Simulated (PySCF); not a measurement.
Ligand exchange on a metal centre used in film growth or etching (Sc N(CH3)2-Br). Gas-phase values, no solvent. One relaxed conformer stands for each flexible species; it need not be the lowest.

These are PBE-D3(BJ)/def2-TZVP // PBE-D3(BJ)/def2-SVP (PySCF) values and carry that method's errors. 

```tsv
species	LUMO (eV)	mean distance from the central atom to its bonded neighbours (Å)
1 of 3 N(CH3)2 replaced by Br ([Sc(N(CH3)2)2(Br)])	-2.49	2.465
2 of 3 N(CH3)2 replaced by Br	-3.28	?
3 of 3 N(CH3)2 replaced by Br ([Sc(Br)3])	-4.23	2.425
```

Question: What belongs in the gaps?

Answer: 
- 2 of 3 N(CH3)2 replaced by Br, mean distance from the central atom to its bonded neighbours (Å): 2.575
